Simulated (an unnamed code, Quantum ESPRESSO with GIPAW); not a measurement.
## Shieldings and field gradients in Na3WClO4

Aim: the magnetic shielding tensor of every site in Na3WClO4 and the field gradients at its nuclei.

Method: DFT, PBEsol, plane-wave PAW (pslibrary 1.0.0 recipes), scalar-relativistic, GIPAW; a patched development version of the program, in Quantum ESPRESSO with GIPAW 8.0dev (patched build).

### Step 1. Set-up

The structure is tetragonal, space group P4/nmm (No. 129). The conventional cell has a = 7.518 Å, b = 7.518 Å, c = 5.360 Å, α = 90.00°, β = 90.00°, γ = 90.00°. W has 4 O at 1.78 Å nearest. Cl has 6 Na at 2.60 to 2.79 Å nearest. Nearest to Na lie 4 O at 2.52 Å and 2 Cl at 2.79 Å. Na has 4 O at 2.35 Å and 2 Cl at 2.60 to 2.76 Å nearest. O has 1 W at 1.78 Å and 3 Na at 2.35 to 2.52 Å nearest. Farther neighbours and most contacts between anions are not listed.

The cell is an entry of the Crystallography Open Database; it need not be the form that is stable at ambient conditions.

This structure had its atoms relaxed beforehand (DFT, PBEsol, plane-wave PAW (pslibrary 1.0.0 recipes), Quantum ESPRESSO with GIPAW), starting from the database entry, since shieldings follow bond lengths closely.

### Step 2. Ground state

First the ground state. The response equations take the occupied wavefunctions as exact, so conv_thr is set much tighter than for an energy. A few empty states are carried so that the solver misses no level; the response is solved without them. The mesh has a spacing of 0.42 Å⁻¹ at most. The PAW files were made with ld1.x from the pslibrary 1.0.0 recipes, with GIPAW reconstruction switched on.

File scf.in:

```
&control
  calculation = 'scf'
  prefix = 'x'
  outdir = './tmp/'
  pseudo_dir = './'
/
&system
  ibrav = 0
  nat = 18
  ntyp = 4
  ecutwfc = 75
  ecutrho = 480
  nbnd = 76
/
&electrons
  conv_thr = 1.0d-10
  mixing_beta = 0.7
  electron_maxstep = 100
/
ATOMIC_SPECIES
  W 183.840 W.pbesol-spn-kjpaw_psl.1.0.0-gipaw.UPF
  Cl 35.450 Cl.pbesol-n-kjpaw_psl.1.0.0-gipaw.UPF
  Na 22.990 Na.pbesol-spn-kjpaw_psl.1.0.0-gipaw.UPF
  O 15.999 O.pbesol-n-kjpaw_psl.1.0.0-gipaw.UPF
CELL_PARAMETERS angstrom
  7.51810000 0.00000000 0.00000000
  0.00000000 7.51810000 0.00000000
  0.00000000 0.00000000 5.36000000
ATOMIC_POSITIONS crystal
  W 0.50000000 0.50000000 0.50000000
  W 0.00000000 0.00000000 0.50000000
  Cl 0.00000000 0.50000000 0.15530138
  Cl 0.50000000 0.00000000 0.84469862
  Na 0.75000000 0.75000000 -0.00000000
  Na 0.25000000 0.75000000 -0.00000000
  Na 0.25000000 0.25000000 -0.00000000
  Na 0.75000000 0.25000000 -0.00000000
  Na 0.00000000 0.50000000 0.64025436
  Na 0.50000000 0.00000000 0.35974564
  O 0.00000000 0.81028276 0.69917449
  O 0.68971724 0.50000000 0.69917449
  O 0.00000000 0.18971724 0.69917449
  O 0.31028276 0.50000000 0.69917449
  O 0.50000000 0.68971724 0.30082551
  O 0.18971724 -0.00000000 0.30082551
  O 0.50000000 0.31028276 0.30082551
  O 0.81028276 0.00000000 0.30082551
K_POINTS automatic
  2 2 3 1 1 1
```

On the command line:

```
$ mpirun -np 8 pw.x -nk 4 -in scf.in > scf.out
```

What it wrote:

```text
[...]
as large as its charge; the limit is 4.5
     Functions over the limit replaced by smooth ones with the moment of the charge, as mend_augmentation asks: 2
     This moves results (see INPUT_PW). Waves and levels in the save fit builds from 8.0dev_s219 on
     using ibrav=0 with symmetry is DISCOURAGED, use correct ibrav instead

     suboptimal parallelization: some nodes have no k-points

     bravais-lattice index     =            0
     lattice parameter (alat)  =      14.2071  a.u.
     unit-cell volume          =    2044.4551 (a.u.)^3
     number of atoms/cell      =           18
     number of atomic types    =            4
     number of electrons       =       144.00
     number of Kohn-Sham states=           76
     kinetic-energy cutoff     =      75.0000  Ry
     charge density cutoff     =     480.0000  Ry
     scf convergence threshold =      1.0E-10
     mixing beta               =       0.7000
     number of iterations used =            8  plain     mixing
     Exchange-correlation= SLA-PW-PSX-PSC
                           (   1   4  10   8   0   0   0)
[...]
W                14.00   183.84000     W ( 1.00)
     Cl                7.00    35.45000     Cl( 1.00)
     Na                9.00    22.99000     Na( 1.00)
     O                 6.00    15.99900     O ( 1.00)

     16 Sym. Ops., with inversion, found ( 8 have fractional translation)
[...]
number of k points=     2
[...]
Dense  grid:   363023 G-vectors     FFT dimensions: ( 100, 100,  72)

     Smooth grid:   179311 G-vectors     FFT dimensions: (  80,  80,  60)

     Initial potential from superposition of free atoms

     starting charge     143.9604, renormalised to     144.0000
     Starting wfcs are   96 randomized atomic wfcs

     Self-consistent Calculation

     iteration #  1     ecut=    75.00 Ry     beta= 0.70
     Davidson diagonalization with overlap
     ethr =  1.00E-02,  avg # of iterations =  2.0

     total energy              =   -2635.66355915 Ry
     estimated scf accuracy    <       5.63077844 Ry

     iteration #  2     ecut=    75.00 Ry     beta= 0.70
     Davidson diagonalization with overlap
     ethr =  3.91E-03,  avg # of iterations =  9.5

     total energy              =   -2635.39465653 Ry
     estimated scf accuracy    <      22.71992869 Ry

     iteration #  3     ecut=    75.00 Ry     beta= 0.70
     Davidson diagonalization with overlap
     ethr =  3.91E-03,  avg # of iterations =  7.0

     total energy              =   -2638.95639914 Ry
     estimated scf accuracy    <       0.30809374 Ry

[...]
total energy              =   -2639.15791574 Ry
[...]
iteration # 18     ecut=    75.00 Ry     beta= 0.70
     Davidson diagonalization with overlap
     ethr =  2.19E-13,  avg # of iterations =  2.0

     total energy              =   -2639.15791574 Ry
     estimated scf accuracy    <          4.0E-10 Ry

     iteration # 19     ecut=    75.00 Ry     beta= 0.70
     Davidson diagonalization with overlap
     ethr =  2.19E-13,  avg # of iterations =  2.0

     The highest empty levels of an scf can be off by 1 eV or more

     End of self-consistent calculation
     [one-electron energies left out]

     highest occupied, lowest unoccupied level (ev):     2.3106    7.5333

!    total energy              =   -2639.15791574 Ry
     total all-electron energy =    -69542.511431 Ry
     estimated scf accuracy    <          8.9E-11 Ry

     The total energy is the sum of the following terms:
     one-electron contribution =    -733.76573637 Ry
     hartree contribution      =     425.77169801 Ry
     xc contribution           =    -246.40196841 Ry
     ewald contribution        =    -644.84833757 Ry
     one-center paw contrib.   =   -1439.91357140 Ry

     convergence has been achieved in  19 iterations
[...]
JOB DONE.
```

Wall time 3.3 min (8 MPI ranks of Arm Neoverse N1, shared host); peak memory 2.8 GiB; 22 min of CPU time.

It converged in 19 cycles to an estimated accuracy of 9e-11 Ry, on 2 irreducible k-points.

### Step 3. GIPAW: job nmr

A uniform field breaks periodicity, so gipaw.x applies it as a wave of small q and takes the limit. It solves for the first-order states, builds the induced current and gets the field at each nucleus by Biot–Savart; the PAW spheres add what the smooth waves miss near the nuclei. pawproj makes the reconstruction use the PAW data sets' own projectors.

File nmr.in:

```
&inputgipaw
  job = 'nmr'
  prefix = 'x'
  tmp_dir = './tmp/'
  restart_mode = 'from_scratch'
  verbosity = 'low'
  q_gipaw = 0.01
  spline_ps = .true.
  conv_threshold = 1.0d-11
  use_nmr_macroscopic_shape = .false.
  pawproj(1) = .true.
  pawproj(2) = .true.
  pawproj(3) = .true.
  pawproj(4) = .true.
/
```

On the command line:

```
$ mpirun -np 8 gipaw.x -in nmr.in > nmr.out
```

What it wrote:

```text
[banner, memory and clock lines left out]
[a note of our patched build left out]

     Parallelizing q-star over 1 images

     IMPORTANT: XC functional enforced from input :
     Exchange-correlation= PBESOL
                           (   1   4  10   8   0   0   0)
     Any further DFT definition will be discarded
     Please, verify this is what you really want

     In W.pbesol-spn-kjpaw_psl.1.0.0-gipaw.UPF the largest augmentation function (projectors 4 and 5, L = 1) is 9.4 times
     as large as its charge; the limit is 4.5
     Functions over the limit replaced by smooth ones with the moment of the charge, as in the saved run: 2

[...]
alpha_pv=    145.5659 eV

     spline_ps is .false., expect some extrapolation errors

     q-space interpolation up to    90.00 Rydberg

     GIPAW job: nmr
     NMR macroscopic correction: no
[...]
Computing the magnetic susceptibility     isolve=0    ethr=  0.1000E-10
     Starting from scratch
     k-point #    1 of     2      pool #  1    cpu time:       9.4
[...]
End of magnetic susceptibility calculation

     f-sum rule (1st term):
          -131.0238          0.0000          0.0000
             0.0000       -131.0238          0.0000
             0.0000          0.0000       -131.0268

     f-sum rule (2nd term):
            -4.5974          0.0000          0.0000
             0.0000         -4.5974          0.0000
             0.0000          0.0000         -4.6023

     f-sum rule (should be  -135.6195):
          -135.6212          0.0000          0.0000
             0.0000       -135.6212          0.0000
             0.0000          0.0000       -135.6291

[... susceptibilities left out ...]
     Contributions to the NMR chemical shifts: -------------------------------

     Macroscopic shape contribution in ppm:                    0.00
             0.0000          0.0000          0.0000
             0.0000          0.0000          0.0000
             0.0000          0.0000          0.0000

     Core contribution in ppm:

     Atom  1  W   pos: (  0.500000  0.500000  0.356473)  core sigma:        9356.58
     Atom  2  W   pos: (  0.000000  0.000000  0.356473)  core sigma:        9356.58
     Atom  3  Cl  pos: (  0.000000  0.500000  0.110722)  core sigma:        1049.87
     Atom  4  Cl  pos: (  0.500000  0.000000  0.602225)  core sigma:        1049.87
     Atom  5  Na  pos: (  0.750000  0.750000  0.000000)  core sigma:         376.66
     Atom  6  Na  pos: (  0.250000  0.750000  0.000000)  core sigma:         376.66
     Atom  7  Na  pos: (  0.250000  0.250000  0.000000)  core sigma:         376.66
     Atom  8  Na  pos: (  0.750000  0.250000  0.000000)  core sigma:         376.66
     Atom  9  Na  pos: (  0.000000  0.500000  0.456467)  core sigma:         376.66
     Atom 10  Na  pos: (  0.500000  0.000000  0.256479)  core sigma:         376.66
     Atom 11  O   pos: (  0.000000  0.810283  0.498474)  core sigma:         270.50
     Atom 12  O   pos: (  0.689717  0.500000  0.498474)  core sigma:         270.50
     Atom 13  O   pos: (  0.000000  0.189717  0.498474)  core sigma:         270.50
     Atom 14  O   pos: (  0.310283  0.500000  0.498474)  core sigma:         270.50
     Atom 15  O   pos: (  0.500000  0.689717  0.214472)  core sigma:         270.50
     Atom 16  O   pos: (  0.189717  0.000000  0.214472)  core sigma:         270.50
     Atom 17  O   pos: (  0.500000  0.310283  0.214472)  core sigma:         270.50
     Atom 18  O   pos: (  0.810283  0.000000  0.214472)  core sigma:         270.50

     Bare contribution in ppm:

     Atom  1  W   pos: (  0.500000  0.500000  0.356473)  bare sigma:         -57.19
[...]
Atom  2  W   pos: (  0.000000  0.000000  0.356473)  bare sigma:         -57.19
[...]
Atom  3  Cl  pos: (  0.000000  0.500000  0.110722)  bare sigma:          91.75
[...]
Atom  4  Cl  pos: (  0.500000  0.000000  0.602225)  bare sigma:          91.75
[...]
Atom  5  Na  pos: (  0.750000  0.750000  0.000000)  bare sigma:         128.14
[...]
Atom  6  Na  pos: (  0.250000  0.750000  0.000000)  bare sigma:         128.14
[...]
Atom  7  Na  pos: (  0.250000  0.250000  0.000000)  bare sigma:         128.14
[...]
Atom  8  Na  pos: (  0.750000  0.250000  0.000000)  bare sigma:         128.14
[...]
Atom  9  Na  pos: (  0.000000  0.500000  0.456467)  bare sigma:         126.85
[...]
Atom 10  Na  pos: (  0.500000  0.000000  0.256479)  bare sigma:         126.85
[...]
Atom 11  O   pos: (  0.000000  0.810283  0.498474)  bare sigma:         -47.06
[...]
Atom 12  O   pos: (  0.689717  0.500000  0.498474)  bare sigma:         -47.06
[...]
Atom 13  O   pos: (  0.000000  0.189717  0.498474)  bare sigma:         -47.06
[...]
Atom 14  O   pos: (  0.310283  0.500000  0.498474)  bare sigma:         -47.06
[...]
Atom 15  O   pos: (  0.500000  0.689717  0.214472)  bare sigma:         -47.06
[...]
Atom 16  O   pos: (  0.189717  0.000000  0.214472)  bare sigma:         -47.06
[...]
Atom  9  Na  pos: (  0.000000  0.500000  0.456467)  para_oo sigma:          -2.23
[...]
Atom 10  Na  pos: (  0.500000  0.000000  0.256479)  para_oo sigma:          -2.23
[...]
Atom 11  O   pos: (  0.000000  0.810283  0.498474)  para_oo sigma:           1.42
[...]
Atom 12  O   pos: (  0.689717  0.500000  0.498474)  para_oo sigma:           1.42
[...]
Atom 13  O   pos: (  0.000000  0.189717  0.498474)  para_oo sigma:           1.42
[...]
Atom 14  O   pos: (  0.310283  0.500000  0.498474)  para_oo sigma:           1.42
[...]
Atom 15  O   pos: (  0.500000  0.689717  0.214472)  para_oo sigma:           1.42
[...]
Atom 16  O   pos: (  0.189717  0.000000  0.214472)  para_oo sigma:           1.42
[...]
Atom 17  O   pos: (  0.500000  0.310283  0.214472)  para_oo sigma:           1.42
[...]
Atom 18  O   pos: (  0.810283  0.000000  0.214472)  para_oo sigma:           1.42
[...]
Paramagnetic US L_R Q_R contribution in ppm:

     Atom  1  W   pos: (  0.500000  0.500000  0.356473)  para_lq sigma:        4380.21
[...]
Atom  2  W   pos: (  0.000000  0.000000  0.356473)  para_lq sigma:        4380.21
[...]
Atom  3  Cl  pos: (  0.000000  0.500000  0.110722)  para_lq sigma:         149.54
[...]
Atom  4  Cl  pos: (  0.500000  0.000000  0.602225)  para_lq sigma:         149.54
[...]
Atom  5  Na  pos: (  0.750000  0.750000  0.000000)  para_lq sigma:        -659.43
[...]
Atom  6  Na  pos: (  0.250000  0.750000  0.000000)  para_lq sigma:        -659.43
[...]
Atom  7  Na  pos: (  0.250000  0.250000  0.000000)  para_lq sigma:        -659.43
[...]
Atom  8  Na  pos: (  0.750000  0.250000  0.000000)  para_lq sigma:        -659.43
[...]
Atom  9  Na  pos: (  0.000000  0.500000  0.456467)  para_lq sigma:        -659.67
[...]
Atom 10  Na  pos: (  0.500000  0.000000  0.256479)  para_lq sigma:        -659.67
[...]
Atom 11  O   pos: (  0.000000  0.810283  0.498474)  para_lq sigma:        -227.04
[...]
Atom 12  O   pos: (  0.689717  0.500000  0.498474)  para_lq sigma:        -227.04
[...]
Atom 13  O   pos: (  0.000000  0.189717  0.498474)  para_lq sigma:        -227.04
[...]
Atom 14  O   pos: (  0.310283  0.500000  0.498474)  para_lq sigma:        -227.04
[...]
Atom 15  O   pos: (  0.500000  0.689717  0.214472)  para_lq sigma:        -227.04
[...]
Atom 16  O   pos: (  0.189717  0.000000  0.214472)  para_lq sigma:        -227.04
[...]
Atom 17  O   pos: (  0.500000  0.310283  0.214472)  para_lq sigma:        -227.04
[...]
Atom 18  O   pos: (  0.810283  0.000000  0.214472)  para_lq sigma:        -227.04
[...]
Total NMR chemical shifts in ppm: ---------------------------------------
     (adopting the Simpson convention for anisotropy and asymmetry)-----------

     Atom  1  W   pos: (  0.500000  0.500000  0.356473)  Total sigma:         876.41
           842.2292         -0.0000         -0.0000
             0.0000        842.2292          0.0000
            -0.0000          0.0000        944.7688

     W       1    anisotropy:    102.54    eta:    0.0000
[...]
Atom  2  W   pos: (  0.000000  0.000000  0.356473)  Total sigma:         876.41
[... its tensor is left out ...]
     Atom  3  Cl  pos: (  0.000000  0.500000  0.110722)  Total sigma:         994.74
           989.7471          0.0000         -0.0000
             0.0000        989.7471         -0.0000
            -0.0000         -0.0000       1004.7312

     Cl      3    anisotropy:     14.98    eta:    0.0000
[...]
Atom  4  Cl  pos: (  0.500000  0.000000  0.602225)  Total sigma:         994.74
[... its tensor is left out ...]
     Atom  5  Na  pos: (  0.750000  0.750000  0.000000)  Total sigma:         549.77
           553.5854        -12.8511          2.3029
           -12.8511        553.5854         -2.3029
            -0.9002          0.9002        542.1515

     Na      5    anisotropy:     25.05    eta:    0.0824
[...]
Atom  6  Na  pos: (  0.250000  0.750000  0.000000)  Total sigma:         549.77
[... its tensor is left out ...]
     Atom  7  Na  pos: (  0.250000  0.250000  0.000000)  Total sigma:         549.77
[... its tensor is left out ...]
     Atom  8  Na  pos: (  0.750000  0.250000  0.000000)  Total sigma:         549.77
[... its tensor is left out ...]
     Atom  9  Na  pos: (  0.000000  0.500000  0.456467)  Total sigma:         531.17
           522.6811         -0.0000          0.0000
            -0.0000        522.6811          0.0000
             0.0000          0.0000        548.1355

     Na      9    anisotropy:     25.45    eta:    0.0000
[...]
Atom 10  Na  pos: (  0.500000  0.000000  0.256479)  Total sigma:         531.17
[... its tensor is left out ...]
     Atom 11  O   pos: (  0.000000  0.810283  0.498474)  Total sigma:        -143.64
          -210.8455          0.0000         -0.0000
            -0.0000        -62.1582       -138.7638
            -0.0000       -123.3266       -157.9244

     O      11    anisotropy:    259.68    eta:    0.2236
[...]
Atom 12  O   pos: (  0.689717  0.500000  0.498474)  Total sigma:        -143.64
[... its tensor is left out ...]
     Atom 13  O   pos: (  0.000000  0.189717  0.498474)  Total sigma:        -143.64
[... its tensor is left out ...]
     Atom 14  O   pos: (  0.310283  0.500000  0.498474)  Total sigma:        -143.64
[... its tensor is left out ...]
     Atom 15  O   pos: (  0.500000  0.689717  0.214472)  Total sigma:        -143.64
[... its tensor is left out ...]
     Atom 16  O   pos: (  0.189717  0.000000  0.214472)  Total sigma:        -143.64
[... its tensor is left out ...]
     Atom 17  O   pos: (  0.500000  0.310283  0.214472)  Total sigma:        -143.64
[... its tensor is left out ...]
     Atom 18  O   pos: (  0.810283  0.000000  0.214472)  Total sigma:        -143.64
[... its tensor is left out ...]
```

Run time: 32 min. Hardware: 8 MPI ranks; peak memory 2.7 GiB.

The f-sum rule is met to 0.0096 of 135.6 (0.007 %). Converged shieldings require that this miss be small, but a small miss does not prove them. This build smooths some augmentation functions of the files as it reads them, which, it says, moves results; by how much was not measured here.

From the symmetric part of each tensor, with principal values σ11 ≤ σ22 ≤ σ33: σ_iso is their mean, the span is σ33 − σ11 and the skew 3(σ_iso − σ22)/span. (gipaw.x prints an anisotropy in another convention.)

```csv
site,atom no.,atoms in cell,σ_iso (ppm),span (ppm),skew
W,1,2,876,103,1.00
Cl,3,2,994.7,15.0,1.00
Na(1),5,4,549.8,25.7,0.89
Na(2),9,2,531.2,25.5,1.00
O,11,8,-143.6,279.0,0.72
```

The macroscopic shape term is switched off. For a spherical sample the valence susceptibility of this run would add about 5 ppm to every site, a rough estimate, since the susceptibility converges slowly and lacks part of the PAW terms. Differences within the crystal don't depend on it, but shieldings of different compounds can't be compared to better than a few ppm without it.

An axis of order three or more runs through W, Cl and Na(2), so two principal values coincide and the skew is ±1. In this run the largest span is that of O (site symmetry m), with principal values -249.6, -210.8 and 29.5 ppm. On O the most shielded direction lies along its short bond to W: a field along the bond can't mix the bonding orbital with those across it, so the paramagnetic term is smallest there.

How the isotropic values are made up (ppm). The core part is that of the free atom's core; bare is the current of the smooth valence states; the last two are what the PAW spheres add to the diamagnetic and the paramagnetic current:

```csv
site,core,bare,"reconstruction, dia","reconstruction, para"
W,9356.6,-57.2,-72.8,-8350.1
Cl,1049.9,91.7,-7.9,-139.0
Na(1),376.7,128.1,108.2,-63.2
Na(2),376.7,126.9,108.1,-80.5
O,270.5,-47.1,17.2,-384.3
```

(Part 1 of 2 ends here.)

[Banner, clock, file and message-heading lines were taken out of the pw.x and gipaw.x logs.]

[Logs are printed without paths, hosts, clocks, repeated set-up lines and the standing remarks that a program may print on its own settings, such as how far it seeks lower states.]

[Hosts, paths, dates, database ids (printed as entryN), source tags and the programs' standing remarks are cut or masked in the printed files.]

[Where no reference line passes its bar on scatter, no shift is given, so a measured shift of this compound may stand uncompared.]
